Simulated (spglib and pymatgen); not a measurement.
**Eu(GePt)2 in P2₁/m**

```cif
data_Eu2Ge4Pt4
_chemical_formula_sum 'Eu2 Ge4 Pt4'
_space_group_name_H-M_alt 'P21/m'
_space_group_IT_number 11
_space_group_name_Hall '-P 2yb'
_cell_length_a 4.40754
_cell_length_b 4.40132
_cell_length_c 9.92780
_cell_angle_alpha 90.000
_cell_angle_beta 90.332
_cell_angle_gamma 90.000
loop_
_space_group_symop_operation_xyz
  'x, y, z'
  '-x, -y, -z'
  '-x, y+1/2, -z'
  'x, -y+1/2, z'
loop_
_atom_site_label
_atom_site_type_symbol
_atom_site_symmetry_multiplicity
_atom_site_Wyckoff_symbol
_atom_site_fract_x
_atom_site_fract_y
_atom_site_fract_z
_atom_site_occupancy
Eu1 Eu 2 e 0.25147 0.25000 0.74542 1
Ge1 Ge 2 e 0.23606 0.25000 0.12671 1
Ge2 Ge 2 e 0.74911 0.25000 0.49980 1
Pt1 Pt 2 e 0.24744 0.25000 0.37671 1
Pt2 Pt 2 e 0.26822 0.75000 0.00055 1
```

**Question.** Describe the stacking of atomic layers parallel to (001) and the surface mesh of an ideal cut.

**Answer.** Surface mesh 4.401 Å × 4.408 Å, angle 90.0°, area 19.40 Å². The stacking repeats (up to a lateral shift) every 9.928 Å. Layers (atoms within 0.1 Å grouped), per mesh:

```tsv
layer	height (Å)	atoms	gap to next (Å)
1	0.00	Eu	1.21
2	1.21	Pt	1.22
3	2.44	Ge2	1.22
4	3.66	Pt	1.21
5	4.87	Eu	1.27
6	6.14	Ge	1.26
7	7.40	Pt2	1.26
8	8.66	Ge	1.27
```

Coordinates from mp-1080180 of the Materials Project (computed, not measured). (spglib and pymatgen; tolerance 0.01 Å.)
